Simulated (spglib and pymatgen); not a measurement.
# Nb₃Te₄: a form to analyse

```cif
data_Nb6Te8
_chemical_formula_sum 'Nb6 Te8'
_space_group_name_H-M_alt 'P63/m'
_space_group_IT_number 176
_space_group_name_Hall '-P 6c'
_cell_length_a 10.83874
_cell_length_b 10.83874
_cell_length_c 3.67224
_cell_angle_alpha 90.000
_cell_angle_beta 90.000
_cell_angle_gamma 120.000
loop_
_atom_site_label
_atom_site_type_symbol
_atom_site_symmetry_multiplicity
_atom_site_Wyckoff_symbol
_atom_site_fract_x
_atom_site_fract_y
_atom_site_fract_z
_atom_site_occupancy
Nb1 Nb 6 h 0.48828 0.10075 0.25000 1
Te1 Te 2 c 0.33333 0.66667 0.25000 1
Te2 Te 6 h 0.33806 0.27402 0.25000 1
```

Problem. Which lines does a powder of this crystal give with Cu Kα radiation (λ = 1.54184 Å)?

Solution. Simulated powder pattern, Cu Kα, λ = 1.54184 Å (kinematic, ideal powder, no thermal factors, no anomalous dispersion; the 30 strongest lines at most, above 1 %, up to 2θ = 90°):

| 2θ (°) | I/Imax (%) | hkl |
|---|---|---|
| 9.42 | 100 | (1 0 -1 0) |
| 16.36 | 11 | (1 1 -2 0) |
| 26.06 | 6.4 | (1 0 -1 1) |
| 28.53 | 37 | (3 0 -3 0) |
| 29.38 | 24 | (1 1 -2 1) |
| 30.92 | 65 | (2 0 -2 1) |
| 34.45 | 69 | (1 3 -4 0)+(3 1 -4 0) |
| 35.17 | 100 | (1 2 -3 1)+(2 1 -3 1) |
| 37.77 | 9.9 | (3 0 -3 1) |
| 41.41 | 37 | (2 2 -4 1) |
| 41.95 | 10 | (3 2 -5 0)+(2 3 -5 0) |
| 42.57 | 25 | (3 1 -4 1)+(1 3 -4 1) |
| 44.22 | 17 | (4 1 -5 0)+(1 4 -5 0) |
| 48.49 | 13 | (5 0 -5 0) |
| 49.04 | 27 | (2 3 -5 1)+(3 2 -5 1) |
| 49.65 | 22 | (0002) |
| 51.52 | 14 | (2 4 -6 0)+(4 2 -6 0) |
| 54.93 | 20 | (5 0 -5 1) |
| 56.80 | 7.8 | (3 3 -6 1) |
| 58.26 | 9.7 | (3 0 -3 2) |
| 61.71 | 7.0 | (5 2 -7 0)+(2 5 -7 0) |
| 61.83 | 25 | (1 3 -4 2)+(3 1 -4 2) |
| 68.65 | 8.9 | (4 1 -5 2)+(1 4 -5 2) |
| 70.19 | 9.1 | (5 3 -8 0)+(7 0 -7 0) |
| 71.93 | 8.1 | (5 0 -5 2) |
| 74.35 | 9.0 | (2 4 -6 2)+(4 2 -6 2) |
| 74.67 | 8.8 | (4 4 -8 1) |
| 75.47 | 36 | (5 3 -8 1)+(7 0 -7 1) |
| 83.03 | 6.1 | (5 2 -7 2)+(2 5 -7 2) |
| 83.55 | 8.1 | (1 2 -3 3)+(2 1 -3 3) |

Coordinates from mp-7564 of the Materials Project (computed, not measured). (spglib and pymatgen; tolerance 0.01 Å.)
